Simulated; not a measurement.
# Straining HfS2 (1T monolayer): density functionals against G0W0, part 4 of 5

Aim: how the gap of HfS2 (1T monolayer) follows strain, by a semilocal functional, a hybrid and G0W0.

A semilocal functional, HSE06 and G0W0, plane waves, PAW. Known limits of the many-body steps: not at the basis limit; coarse mesh for a sheet; no spin-orbit coupling; bindings not settled in the k mesh.

So far. Step 19 (Biaxial in xy +1.5 %: HSE06): The gap stands +0.87 eV against PBE. Step 21 (Uniaxial along x +2.0 %: PBE): The gap is indirect, with the least direct gap 0.58 eV higher.

## 22. Uniaxial along x +2.0 %: G0W0

This step: G0W0 on PBE, plane waves, PAW; PAW set soft_1.

File input.yaml:

```yaml
crystal:
  lattice:
    - [3.7288636142, 0.0, 0.0]
    - [-1.8644318071, 3.1659711933, 0.0]
    - [0.0, 0.0, 29.0]
  atoms:
    - { symbol: Hf, position: [0.0, 0.0, 0.5] }
    - { symbol: S, position: [0.3345952615, 0.669190523, 0.5491917169] }
    - { symbol: S, position: [0.6654047385, 0.330809477, 0.4508082831] }
  periodic: [true, true, false]
kpoints:
  mp_grid: { grid: [6, 6, 1] }
hamiltonian:
  xc: pbe
  pseudopotentials: { kind: paw, paw: { folder: soft_1 } }
scf:
  occupations: { method: fixed }
gw:
  n_empty_bands: 446
  ecut_chi: 70.0
  qp_bands: [v2, c2]
  qp_kpoints: band_edges
  screening: { model: contour_deformation }
```

On the command line:

```console
$ dft run input.yaml --threads 2 --pin off --max-ram 73728MiB --backend cuda --events-out ev --progress --plain --runs-dir out --devices 1 --max-vram 13GiB
```

Numbers of over 12 decimals in the logs are rounded to 6 here.

Output:

```text
GPUs: using 1 of 1 available (devices: 1).
[...]
GPU FFT provider: cuFFT
GPU libraries: cuBLAS 13.8.2, cuFFT 12.4.0, cuSOLVER 12.3.4
Crystal: 3 atoms, lattice volume = 342.359 Å³
Basis set: ecut = 420 eV, 6689 PW (Γ)
Bands: 23, of which v1, the nominal top of the filled ones, is band 19 counted from 1 (18 counted from 0)
Symmetry: 4 space group operations
[...]
k-points: 13 of 36
[...]
1    21     -3.7085   -11.1041    -4.4762   -16.3618  0.7223    -2.9016    -2.9271  root
[...]
11    18     -7.6419   -17.8782     2.4443   -14.7812  0.7055    -8.3148    -8.2946  root
    11    19     -7.4889   -18.5145     2.2869   -15.5890  0.7202    -8.1431    -8.1275  root
    11    20     -5.0510   -10.1831    -3.6861   -14.5566  0.7405    -4.3483    -4.3635  root
    11    21     -2.6318   -11.1692    -5.3503   -17.3767  0.7083    -1.7407    -1.7746  root
[key lines of the parts left out:]
SCF converged after 9 iterations
Free energy (F): -17531.027261 eV
Fermi energy:    -6.428426 eV
```

Run time: 31 s. Hardware: 1 × NVIDIA H100 80GB HBM3 (shared by 6 runs) with 2 threads of AMD EPYC 7R13 (Zen 3), shared host; peak memory 2.3 GiB; 43 s of CPU time.

This step gave:

```yaml
bands_summed: 465
plane_waves_in_the_screening_matrix: 489
g0w0_gap_on_the_mesh: 2.597 eV
k_of_the_valence_top: 0, 0, 0
k_of_the_conduction_bottom: -0.5, 0, 0
starting_gap_on_the_mesh: 1.377 eV
least_direct_g0w0_gap_on_the_computed_points: 3.275 eV
```

The gap on the mesh goes from 1.38 eV to 2.60 eV, a correction of +1.22 eV. Between the two edge states, bare exchange in place of the xc potential would open the gap by 6.71 eV, and correlation takes back 5.49 eV.

## 23. Uniaxial along x +2.0 %: excitons

This step: Bethe-Salpeter equation with static RPA screening on PBE, plane waves, PAW; PAW set soft_1.

input.yaml, the sections that differ from step 22:

```yaml
kpoints:
  mp_grid: { grid: [9, 9, 1] }
gw:
  n_empty_bands: 160
  ecut_chi: 90
  qp_bands: [v1, c1]
  qp_kpoints: []
  bse:
    transition_bands: [v3, c3]
    qp_source: scissors
    spin: singlet
    broadening: 0.05
    e_max: 6
    de: 0.05
    n_excitons: 12
    scissors: 1.317
# crystal, hamiltonian, scf: as in step 22
```

Output:

```text
GPUs: using 1 of 1 available (devices: 1).
[...]
GPU FFT provider: cuFFT
GPU libraries: cuBLAS 13.8.2, cuFFT 12.4.0, cuSOLVER 12.3.4
Crystal: 3 atoms, lattice volume = 342.359 Å³
Basis set: ecut = 420 eV, 6689 PW (Γ)
Bands: 23, of which v1, the nominal top of the filled ones, is band 19 counted from 1 (18 counted from 0)
Symmetry: 4 space group operations
[...]
k-points: 25 of 81
[...]
k-point 2: bands = [... 15 lower, -8.9170, -8.4654, -7.3465, -6.7962, -4.5968, -3.3613, -2.8765, -1.5197]
  k-point 24: bands = [... 15 lower, -8.9397, -8.6160, -8.3148, -7.2969, -3.8645, -3.4206, -2.5650, -1.2559]
--- G₀W₀: static screening alone, 81 q-points, 160 empty bands' worth ---
[...]
no quasiparticle row is asked (gw.qp_kpoints: []): no self-energy is formed
[...]
direct gap over the transition bands E_g = 3.2810 eV
[...]
solver: dense (729 poles)
[...]
[key lines of the parts left out:]
SCF converged after 10 iterations
Free energy (F): -17531.035537 eV
Fermi energy:    -6.431880 eV
```

The job ended after 44 s (1 × NVIDIA H100 80GB HBM3 (shared by 6 runs) with 2 threads; peak memory 2.4 GiB).

Numbers from this step:

```yaml
lowest_singlet_exciton: 2.464 eV
binding_of_the_lowest_state_below_the_direct_gap: 0.8170 eV
first_strong_exciton_over_a_fiftieth_of_the_strongest_listed: 2.464 eV
direct_gap_of_the_transition_levels: 3.281 eV
transitions_in_the_window: 729
```

The lowest singlet stands at 2.464 eV, 0.817 eV under the least direct gap on its mesh.

## 24. Uniaxial along x +2.0 %: PBE+SOC

This step: DFT, PBE with spin-orbit coupling, plane waves, PAW; PAW set soft_1.

File input.yaml:

```yaml
crystal:
  lattice:
    - [3.7288636142, 0.0, 0.0]
    - [-1.8644318071, 3.1659711933, 0.0]
    - [0.0, 0.0, 29.0]
  atoms:
    - { symbol: Hf, position: [0.0, 0.0, 0.5] }
    - { symbol: S, position: [0.3345952615, 0.669190523, 0.5491917169] }
    - { symbol: S, position: [0.6654047385, 0.330809477, 0.4508082831] }
  periodic: [true, true, false]
kpoints:
  mp_grid: { grid: [6, 6, 1] }
  band_path:
    path: [[0.0, 0.0, 0.0], [0.5, 0.0, 0.0], [0.3333333333, 0.3333333333, 0.0]]
    npoints: 1
hamiltonian:
  xc: pbe
  pseudopotentials: { kind: paw_fr, paw: { folder: soft_1 } }
scf:
  occupations: { method: fermi_dirac, width: 0.02 }
  n_extra_bands: 10
magnetization:
  noncollinear: true
  spin_orbit: true
output:
  eigenvalues: true
  forces: true
  stress: true
  write_density: true
  write_potential: true
  elf: true
  volumetric_format: npy
```

Output:

```text
[...]
GPUs: using 1 of 1 available (devices: 1).
[...]
GPU FFT provider: cuFFT
GPU libraries: cuBLAS 13.8.2, cuFFT 12.4.0, cuSOLVER 12.3.4
Crystal: 3 atoms, lattice volume = 342.359 Å³
Basis set: ecut = 420 eV, 6689 PW (Γ), exchange–correlation on 50×50×400 points (8 copies of the dense FFT grid, shifted against one another)
[...]
k-point 1: bands = [... 34 lower, -7.1207, -7.1207, -6.7901, -6.7901, -4.4468, -4.4468, -3.7193, -3.7193, ... 6 higher]
  k-point 2: bands = [... 34 lower, -7.6115, -7.6115, -7.1622, -7.1622, -4.8730, -4.8730, -2.8542, -2.8542, ... 6 higher]
  k-point 12: bands = [... 34 lower, -8.2674, -8.2674, -7.5466, -7.5466, -4.2160, -4.2160, -2.9477, -2.9477, ... 6 higher]
[key lines of the parts left out:]
SCF converged after 9 iterations
Magnetization: |M| = 0.0000 μB,  M = (+0.0000, +0.0000, +0.0000) μB
Free energy (F): -17549.680050 eV
Fermi energy:    -5.729455 eV
P = ½ c Tr σ = -0.9719 N/m
```

The job ended after 9.3 s (1 × NVIDIA H100 80GB HBM3 (shared by 6 runs) with 2 threads; peak memory 1.2 GiB; 11 s of CPU time).

Numbers from this step:

```
gap                             : 1.348 eV
valence top at                  : Γ
conduction bottom at            : M
least direct gap                : 1.919 eV
ionisation potential (top face) : 6.394 eV
electron affinity (top face)    : 5.046 eV
```

The gap stands −0.03 eV against PBE.

## 25. Uniaxial along x +2.0 %: HSE06

This step: DFT, HSE06, plane waves, PAW; PAW set soft_1.

input.yaml, the sections that differ from step 24:

```yaml
hamiltonian:
  xc: hse06
  pseudopotentials: { kind: paw, paw: { folder: soft_1 } }
scf:
  occupations: { method: fixed }
  n_extra_bands: 5
output:
  eigenvalues: true
# crystal, kpoints: as in step 24
# magnetization: removed
```

Output:

```text
[...]
GPUs: using 1 of 1 available (devices: 1).
[...]
GPU FFT provider: cuFFT
GPU libraries: cuBLAS 13.8.2, cuFFT 12.4.0, cuSOLVER 12.3.4
Crystal: 3 atoms, lattice volume = 342.359 Å³
Basis set: ecut = 420 eV, 6689 PW (Γ)
Bands: 24, of which v1, the nominal top of the filled ones, is band 19 counted from 1 (18 counted from 0)
Symmetry: 4 space group operations
[...]
k-points: 13 of 36
[...]
k-point 0: bands = [... 15 lower, -9.9605, -7.8961, -7.1958, -7.0873, -4.1685, -4.0018, -3.1835, -0.8691, ... 1 higher]
  k-point 1: bands = [... 15 lower, -9.9228, -8.6098, -7.7992, -7.4945, -4.1623, -3.3547, -2.6810, -1.2035, ... 1 higher]
  k-point 2: bands = [... 15 lower, -9.7629, -9.6654, -8.3802, -7.9104, -4.6444, -2.3454, -2.0652, -0.4003, ... 1 higher]
  k-point 12: bands = [... 15 lower, -9.7370, -9.3847, -9.1279, -8.3409, -3.9391, -2.4723, -2.1693, -0.5231, ... 1 higher]
  the weakly bound empty levels are not read free of the cell's end (exact_exchange)
[key lines of the parts left out:]
Free energy (F): -17532.667839 eV
Fermi energy:    -7.087338 eV
```

It took 24 s on 1 × NVIDIA H100 80GB HBM3 (shared by 6 runs) with 2 threads; peak memory 1.3 GiB.

This step gave:

| Item | Value |
| --- | --- |
| gap | 2.237 eV |
| valence top at | Γ |
| conduction bottom at | M |
| least direct gap | 2.919 eV |
| ionisation potential (top face) | 7.087 eV |
| electron affinity (top face) | 4.851 eV |

The gap stands +0.86 eV against PBE.

## 26. Uniaxial along y +0.5 %: relaxing the ions

This step: DFT, PBE, plane waves, PAW; PAW set soft_1.

The cell differs from the one that the last finished run ended in (a 3.729 → 3.656 Å, γ 120.5 → 119.9°; other edges change by under 0.2 %).

File input.yaml:

```yaml
crystal:
  lattice:
    - [3.6557486414, 0.0, 0.0]
    - [-1.8278743207, 3.1818010493, 0.0]
    - [0.0, 0.0, 29.0]
  atoms:
    - { symbol: Hf, position: [0.0, 0.0, 0.5] }
    - { symbol: S, position: [0.3333333333, 0.6666666667, 0.5497995919] }
    - { symbol: S, position: [0.6666666667, 0.3333333333, 0.4502004081] }
  periodic: [true, true, false]
kpoints:
  mp_grid: { grid: [6, 6, 1] }
hamiltonian:
  xc: pbe
  pseudopotentials: { kind: paw, paw: { folder: soft_1 } }
scf:
  occupations: { method: fermi_dirac, width: 0.02 }
relax:
  f_tol: 0.01
output:
  write_density: true
  write_potential: true
  elf: true
  volumetric_format: npy
```

Output:

```text
GPUs: using 1 of 1 available (devices: 1).
[...]
GPU FFT provider: cuFFT
GPU libraries: cuBLAS 13.8.2, cuFFT 12.4.0, cuSOLVER 12.3.4
Crystal: 3 atoms, lattice volume = 337.324 Å³
Basis set: ecut = 420 eV, 6521 PW (Γ), exchange–correlation on 50×50×400 points (8 copies of the dense FFT grid, shifted against one another)
Bands: 23, of which v1, the nominal top of the filled ones, is band 19 counted from 1 (18 counted from 0)
[...]
--- Relaxed structure (5 steps of the walk, 3 accepted, 0 SCFs on fresh bases) ---
  F+E_penalty+E_count = -17531.03775795 eV   max|allowed force component| = 1.900e-3 eV/Å
  cell:  # Å, volume = 337.3241 Å³
    - [3.6557486414, 0.0, 0.0]
    - [-1.8278743207, 3.1818010493, 0.0]
    - [0.0, 0.0, 29.0]
  atoms:
    - { symbol: Hf, position: [0.0, 0.0, 0.5] }
    - { symbol: S, position: [0.333028, 0.666057, 0.549646] }
    - { symbol: S, position: [0.666972, 0.333943, 0.450354] }
[key lines of the parts left out:]
SCF converged after 5 iterations
Free energy (F): -17531.037758 eV
Fermi energy:    -5.757359 eV
```

Elapsed: 9.1 s, on 1 × NVIDIA H100 80GB HBM3 (shared by 6 runs) with 2 threads; peak memory 1 GiB.

Hardly anything moved in the relaxation; the energy changed by under 0.2 meV an atom.

## 27. Uniaxial along y +0.5 %: PBE

File input.yaml:

```yaml
crystal:
  lattice:
    - [3.6557486414, 0.0, 0.0]
    - [-1.8278743207, 3.1818010493, 0.0]
    - [0.0, 0.0, 29.0]
  atoms:
    - { symbol: Hf, position: [0.0, 0.0, 0.5] }
    - { symbol: S, position: [0.3330282652, 0.6660565305, 0.5496455926] }
    - { symbol: S, position: [0.6669717348, 0.3339434695, 0.4503544074] }
  periodic: [true, true, false]
kpoints:
  mp_grid: { grid: [6, 6, 1] }
  band_path:
    path: [[0.0, 0.0, 0.0], [0.5, 0.0, 0.0], [0.3333333333, 0.3333333333, 0.0]]
    npoints: 1
hamiltonian:
  xc: pbe
  pseudopotentials: { kind: paw, paw: { folder: soft_1 } }
scf:
  occupations: { method: fermi_dirac, width: 0.02 }
  n_extra_bands: 5
output:
  eigenvalues: true
  forces: true
  stress: true
```

Output:

```text
[...]
GPUs: using 1 of 1 available (devices: 1).
[...]
GPU FFT provider: cuFFT
GPU libraries: cuBLAS 13.8.2, cuFFT 12.4.0, cuSOLVER 12.3.4
Crystal: 3 atoms, lattice volume = 337.324 Å³
Basis set: ecut = 420 eV, 6521 PW (Γ), exchange–correlation on 50×50×400 points (8 copies of the dense FFT grid, shifted against one another)
[...]
k-point 0: bands = [... 15 lower, -9.0174, -7.2149, -6.4418, -6.4147, -4.3760, -4.3364, -3.5883, -1.1077, ... 1 higher]
  k-point 1: bands = [... 15 lower, -8.8706, -7.9002, -6.9739, -6.8439, -4.4730, -3.5932, -3.0701, -1.5473, ... 1 higher]
  k-point 2: bands = [... 15 lower, -8.8402, -8.7263, -7.4351, -7.2265, -4.9218, -2.7299, -2.4727, -0.7651, ... 1 higher]
  k-point 12: bands = [... 15 lower, -8.8385, -8.4926, -8.3280, -7.5819, -4.2290, -2.9256, -2.3614, -0.9753, ... 1 higher]
[key lines of the parts left out:]
SCF converged after 9 iterations
Free energy (F): -17531.037758 eV
Fermi energy:    -5.757306 eV
P = ½ c Tr σ = -0.2380 N/m
```

The job ended after 8.9 s (1 × NVIDIA H100 80GB HBM3 (shared by 6 runs) with 2 threads; peak memory 0.98 GiB).

This step gave:

| Property | Result |
| --- | --- |
| gap | 1.330 eV |
| valence top at | Γ |
| conduction bottom at | k = (0.000, -0.500, 0.000) |
| least direct gap | 2.039 eV |
| ionisation potential (top face) | 6.415 eV |
| electron affinity (top face) | 5.085 eV |

The gap is indirect, with the least direct gap 0.71 eV higher.

## 28. Uniaxial along y +0.5 %: G0W0

This step: G0W0 on PBE, plane waves, PAW; PAW set soft_1.

input.yaml, the sections that differ from step 27:

```yaml
kpoints:
  mp_grid: { grid: [6, 6, 1] }
scf:
  occupations: { method: fixed }
gw:
  n_empty_bands: 446
  ecut_chi: 70.0
  qp_bands: [v2, c2]
  qp_kpoints: band_edges
  screening: { model: contour_deformation }
# crystal, hamiltonian: as in step 27
# output: removed
```

Output:

```text
GPUs: using 1 of 1 available (devices: 1).
[...]
GPU FFT provider: cuFFT
GPU libraries: cuBLAS 13.8.2, cuFFT 12.4.0, cuSOLVER 12.3.4
Crystal: 3 atoms, lattice volume = 337.324 Å³
Basis set: ecut = 420 eV, 6521 PW (Γ)
Bands: 23, of which v1, the nominal top of the filled ones, is band 19 counted from 1 (18 counted from 0)
Symmetry: 4 space group operations
[...]
k-points: 13 of 36
[...]
1    21     -3.5932   -11.1452    -4.5443   -16.4628  0.7180    -2.7967    -2.8198  root
[...]
12    18     -8.3279   -18.2444     2.5508   -15.0954  0.6906    -8.9382    -8.9261  root
    12    19     -7.5818   -18.0809     2.4166   -15.0439  0.7063    -8.2199    -8.2023  root
    12    20     -4.2290   -10.5132    -4.0352   -15.2514  0.7307    -3.5066    -3.5260  root
    12    21     -2.9256   -10.8504    -4.8252   -16.4537  0.7108    -2.1198    -2.1474  root
[key lines of the parts left out:]
SCF converged after 10 iterations
Free energy (F): -17531.037782 eV
Fermi energy:    -6.414586 eV
```

It took 45 s on 1 × NVIDIA H100 80GB HBM3 (shared by 6 runs) with 2 threads; peak memory 2.3 GiB.

Numbers from this step:

```yaml
bands_summed: 465
plane_waves_in_the_screening_matrix: 477
g0w0_gap_on_the_mesh: 2.526 eV
k_of_the_valence_top: 0, 0, 0
k_of_the_conduction_bottom: 0, -0.5, 0
starting_gap_on_the_mesh: 1.330 eV
least_direct_g0w0_gap_on_the_computed_points: 3.338 eV
```

The gap on the mesh goes from 1.33 eV to 2.53 eV, a correction of +1.20 eV. Between the two edge states, bare exchange in place of the xc potential would open the gap by 6.67 eV, and correlation takes back 5.47 eV.

## 29. Uniaxial along y +0.5 %: excitons

This step: Bethe-Salpeter equation with static RPA screening on PBE, plane waves, PAW; PAW set soft_1.

input.yaml, the sections that differ from step 28:

```yaml
kpoints:
  mp_grid: { grid: [9, 9, 1] }
gw:
  n_empty_bands: 158
  ecut_chi: 90
  qp_bands: [v1, c1]
  qp_kpoints: []
  bse:
    transition_bands: [v3, c3]
    qp_source: scissors
    spin: singlet
    broadening: 0.05
    e_max: 6
    de: 0.05
    n_excitons: 12
    scissors: 1.3
# crystal, hamiltonian, scf: as in step 28
```

Output:

```text
GPUs: using 1 of 1 available (devices: 1).
[...]
GPU FFT provider: cuFFT
GPU libraries: cuBLAS 13.8.2, cuFFT 12.4.0, cuSOLVER 12.3.4
Crystal: 3 atoms, lattice volume = 337.324 Å³
Basis set: ecut = 420 eV, 6521 PW (Γ)
Bands: 23, of which v1, the nominal top of the filled ones, is band 19 counted from 1 (18 counted from 0)
Symmetry: 4 space group operations
[...]
k-points: 25 of 81
[...]
k-point 2: bands = [... 15 lower, -8.7963, -8.5094, -7.1974, -6.8422, -4.6301, -3.2529, -2.8304, -1.5208]
  k-point 24: bands = [... 15 lower, -8.9112, -8.5865, -8.3807, -7.3330, -3.8603, -3.4636, -2.2841, -1.2734]
--- G₀W₀: static screening alone, 81 q-points, 158 empty bands' worth ---
[...]
no quasiparticle row is asked (gw.qp_kpoints: []): no self-energy is formed
[...]
direct gap over the transition bands E_g = 3.3455 eV
[...]
solver: dense (729 poles)
[...]
[key lines of the parts left out:]
SCF converged after 10 iterations
Free energy (F): -17531.046928 eV
Fermi energy:    -6.418138 eV
```

Elapsed: 47 s, on 1 × NVIDIA H100 80GB HBM3 (shared by 6 runs) with 2 threads; peak memory 2.4 GiB.

Numbers from this step:

```yaml
lowest_singlet_exciton: 2.525 eV
binding_of_the_lowest_state_below_the_direct_gap: 0.8209 eV
first_strong_exciton_over_a_fiftieth_of_the_strongest_listed: 2.525 eV
direct_gap_of_the_transition_levels: 3.345 eV
transitions_in_the_window: 729
```

The lowest singlet stands at 2.525 eV, 0.821 eV under the least direct gap on its mesh.

[end of part 4 of 5]

[Paths, hosts, dates, memory and timing lines, banners, echoed tables and standing remarks are left out of the program output.]

[Logs are printed without paths, hosts, clocks, repeated set-up lines and the standing remarks that a program may print on its own settings, such as how far it seeks lower states.]

[Runs of the session that timed out or met a known fault of the program may be left out.]

[Cells called generated may have been cut or substituted from an entry of the Crystallography Open Database or the Materials Project.]

[Hosts, paths, dates, database ids (printed as entryN), source tags and the programs' standing remarks are cut or masked in the printed files.]
